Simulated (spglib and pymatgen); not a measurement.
Space group Pnma (No. 62); a = 6.9442 Å, b = 4.3343 Å, c = 7.5339 Å, α = β = γ = 90.00°

```json
[
 {"atom": "Er", "site": "4c", "symmetry": ".m.", "x": "0.0028", "y": "0.2500", "z": "0.2952"},
 {"atom": "Ge", "site": "4c", "symmetry": ".m.", "x": "0.1905", "y": "0.2500", "z": "0.9114"},
 {"atom": "Pt", "site": "4c", "symmetry": ".m.", "x": "0.2058", "y": "0.7500", "z": "0.0837"}
]
```

**Question.** Generate every atomic position in the conventional cell.

**Answer.** 12 atoms, in fractional coordinates:

```json
[
 {"atom": "Er", "x": "0.0028", "y": "0.2500", "z": "0.2952"},
 {"atom": "Er", "x": "0.4972", "y": "0.7500", "z": "0.7952"},
 {"atom": "Er", "x": "0.5028", "y": "0.2500", "z": "0.2048"},
 {"atom": "Er", "x": "0.9972", "y": "0.7500", "z": "0.7048"},
 {"atom": "Ge", "x": "0.1905", "y": "0.2500", "z": "0.9114"},
 {"atom": "Ge", "x": "0.3095", "y": "0.7500", "z": "0.4114"},
 {"atom": "Ge", "x": "0.6905", "y": "0.2500", "z": "0.5886"},
 {"atom": "Ge", "x": "0.8095", "y": "0.7500", "z": "0.0886"},
 {"atom": "Pt", "x": "0.2058", "y": "0.7500", "z": "0.0837"},
 {"atom": "Pt", "x": "0.2942", "y": "0.2500", "z": "0.5837"},
 {"atom": "Pt", "x": "0.7058", "y": "0.7500", "z": "0.4163"},
 {"atom": "Pt", "x": "0.7942", "y": "0.2500", "z": "0.9163"}
]
```

Structure: Materials Project mp-13579, relaxed with DFT. Analysis: spglib and pymatgen, 0.01 Å.
